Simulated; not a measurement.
Unnamed-code run on a (110) slab of NiAl (cut from a parent of space group no. 221; 10 atoms in the cell): self-consistent single point.

Level of theory: LDA (PW92), default PAW files made with PBE (plane waves; the unnamed code).

The change in words: vacuum of 3 angstrom (first run: 14 Å). Reference geometry:
```yaml
crystal:
  lattice:
    - [2.88133, 0.00000, 0.00000]
    - [0.00000, 4.07482, 0.00000]
    - [0.00000, 0.00000, 22.14971]
  atoms:
    - { symbol: Al, position: [0.50000, 0.25000, 0.31603] }
    - { symbol: Ni, position: [0.00000, 0.75000, 0.31603] }
    - { symbol: Al, position: [0.50000, 0.75000, 0.40801] }
    - { symbol: Ni, position: [0.00000, 0.25000, 0.40801] }
    - { symbol: Al, position: [0.50000, 0.25000, 0.50000] }
    - { symbol: Ni, position: [0.00000, 0.75000, 0.50000] }
    - { symbol: Al, position: [0.50000, 0.75000, 0.59199] }
    - { symbol: Ni, position: [0.00000, 0.25000, 0.59199] }
    - { symbol: Al, position: [0.50000, 0.25000, 0.68397] }
    - { symbol: Ni, position: [0.00000, 0.75000, 0.68397] }
```

Reference input (self-consistent single point, DFT, LDA (PW92), plane waves, default PAW files made with PBE): basis.ecutwfc = 420 eV; kpoints.mp_grid.grid = 8 7 1; hamiltonian.xc = lda; hamiltonian.pseudopotentials = {kind: paw} (the program's default PAW files); scf.occupations.method = fermi_dirac; scf.occupations.width = 0.1 eV. This run's input differs from it in these lines:

Input for the unnamed code:
```diff
@@ -5,14 +5,14 @@
     - [0.000000, 4.074816, 0.000000]
-    - [0.000000, 0.000000, 22.149707]
+    - [0.000000, 0.000000, 11.149719]
   atoms:
-    - { symbol: Al, position: [0.500000, 0.250000, 0.316031] }
-    - { symbol: Ni, position: [0.000000, 0.750000, 0.316031] }
-    - { symbol: Al, position: [0.500000, 0.750000, 0.408014] }
-    - { symbol: Ni, position: [0.000000, 0.250000, 0.408014] }
-    - { symbol: Al, position: [0.500000, 0.250000, 0.500002] }
-    - { symbol: Ni, position: [0.000000, 0.750000, 0.500002] }
-    - { symbol: Al, position: [0.500000, 0.750000, 0.591986] }
-    - { symbol: Ni, position: [0.000000, 0.250000, 0.591986] }
-    - { symbol: Al, position: [0.500000, 0.250000, 0.683969] }
-    - { symbol: Ni, position: [0.000000, 0.750000, 0.683969] }
+    - { symbol: Al, position: [0.500000, 0.250000, 0.134533] }
+    - { symbol: Ni, position: [0.000000, 0.750000, 0.134533] }
+    - { symbol: Al, position: [0.500000, 0.750000, 0.317263] }
+    - { symbol: Ni, position: [0.000000, 0.250000, 0.317263] }
+    - { symbol: Al, position: [0.500000, 0.250000, 0.500004] }
+    - { symbol: Ni, position: [0.000000, 0.750000, 0.500004] }
+    - { symbol: Al, position: [0.500000, 0.750000, 0.682737] }
+    - { symbol: Ni, position: [0.000000, 0.250000, 0.682737] }
+    - { symbol: Al, position: [0.500000, 0.250000, 0.865467] }
+    - { symbol: Ni, position: [0.000000, 0.750000, 0.865467] }
 basis:
```

Output (repeated stretches shortened):

```
SCF iter   1: F=—  HF=-31436.235706 eV  |F-HF|=—  |Δ(HF+E_count)|=         —  Δρ=1.40e-2  dr2=2.36e-1  ethr=1.77e-3  ⟨swp⟩=7.5  Hψ=5163  notcnv=0  defer=6
all-band conjugate gradients solve this SCF's bands
preconditioner: auto → Kerker (q_TF=auto, 2.630 Å⁻¹)
SCF iter   2: F=—  HF=-31436.213520 eV  |F-HF|=—  |Δ(HF+E_count)|=   2.22e-2  Δρ=4.35e-3  dr2=5.74e-2  ethr=2.25e-4  ⟨swp⟩=2.0  Hψ=1610  notcnv=0  defer=18
   [... lines left out ...]
SCF iter   6: F=—  HF=-31436.208915 eV  |F-HF|=—  |Δ(HF+E_count)|=   1.44e-5  Δρ=7.53e-5  dr2=1.12e-5  ethr=2.46e-8  ⟨swp⟩=2.0  Hψ=2159  notcnv=0  defer=18
SCF iter   7: F=—  HF=-31436.208914 eV  |F-HF|=—  |Δ(HF+E_count)|=   6.44e-7  Δρ=2.21e-5  dr2=8.61e-7  ethr=1.06e-8  ⟨swp⟩=1.0  Hψ=1236  notcnv=0  defer=18
SCF iter   8: F=—  HF=-31436.208914 eV  |F-HF|=—  |Δ(HF+E_count)|=   1.51e-7  Δρ=5.14e-6  dr2=1.05e-7  ethr=8.20e-10  ⟨swp⟩=1.9  Hψ=1628  notcnv=0  defer=18
SCF iter   9: F=-31436.208914 eV  HF=-31436.208914 eV  |F-HF|=9.69e-9  |Δ(HF+E_count)|=   1.69e-8  Δρ=1.91e-6  dr2=1.21e-8  ethr=9.52e-11  ⟨swp⟩=8.9  Hψ=5235  notcnv=0
SCF 1 converged in 9 iterations: F = -31436.208914 eV  dr2 = 1.21e-8
Free energy (F): -31436.208914 eV
Internal energy: -31436.030209 eV  (E = F + TS)
E sigma→0 (E₀):  -31436.119561 eV
Entropy (-TS):   -0.178705 eV (-17.871 meV/atom)
Fermi energy:    12.091010 eV
--- Forces (eV/Å), atoms counted from 1 ---
  atom   1  Al     0.00000000     0.00000000    -0.07972201
  atom   2  Ni     0.00000000     0.00000000     0.12866112
  atom   3  Al     0.00000000     0.00000000    -0.25394632
  atom   4  Ni     0.00000000     0.00000000    -0.03693866
  atom   5  Al    -0.00000000     0.00000000     0.00000000
  atom   6  Ni     0.00000000     0.00000000     0.00000000
  atom   7  Al     0.00000000     0.00000000     0.25394632
  atom   8  Ni     0.00000000     0.00000000     0.03693866
  atom   9  Al     0.00000000     0.00000000     0.07972201
  atom  10  Ni     0.00000000     0.00000000    -0.12866112
--- Stress (GPa, compression-positive) ---
      -11.815259       0.000000       0.000000
        0.000000     -10.800352       0.000000
        0.000000       0.000000     -10.697459
  P = ⅓ Tr σ = -11.1044 GPa (-111.044 kbar)
  The stress holds the Pulay correction. Without it, at fixed plane waves, as pw.x and ABINIT print it: P = -11.1832 GPa
```

The run converged in 9 iterations. Against the reference run the free energy falls by 97.7 meV/atom and the largest force goes from 0.966 to 0.254 eV/Å.

The starting cell has typed, rounded lattice constants, without a prior relaxation at this level. The slab is cut from that crystal, and its faces are unrelaxed. Its lattice was rescaled by up to half a per cent. Spin polarisation is off.
